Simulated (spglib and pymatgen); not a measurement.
Space group Cmcm (No. 63); a = 4.232 Å, b = 16.555 Å, c = 4.084 Å, α = β = γ = 90.00°

```
atom  site  symmetry       x       y       z
----  ----  --------  ------  ------  ------
La      4c       m2m  0.0000  0.6086  0.2500
Co      4c       m2m  0.0000  0.1816  0.7500
Si      4c       m2m  0.0000  0.0437  0.7500
Si      4c       m2m  0.0000  0.2496  0.2500
```

All Si atoms are moved by 0.15 Å along [111], the rest is kept.

Problem. Give the symmetry of the changed crystal and its independent sites.

Solution. Triclinic, point group 1 (order 1, from 8), Pearson symbol aP8. Geometry alone; nothing is said of energy. Sites in one of the equivalent settings:

Space group P1 (No. 1); a = 4.0841 Å, b = 4.2315 Å, c = 8.5436 Å, α = 104.34°, β = 90.00°, γ = 90.00°

```
atom  site  symmetry       x       y       z
----  ----  --------  ------  ------  ------
La      1a         1  0.2500  0.6086  0.2172
La      1a         1  0.7500  0.3914  0.7828
Co      1a         1  0.2500  0.8184  0.6369
Co      1a         1  0.7500  0.1816  0.3631
Si      1a         1  0.2415  0.9563  0.8955
Si      1a         1  0.7415  0.0437  0.0703
Si      1a         1  0.2415  0.2496  0.4821
Si      1a         1  0.7415  0.7504  0.4838
```

Structure: Materials Project mp-1206651, relaxed with DFT. Worked out with spglib and pymatgen to 0.01 Å.
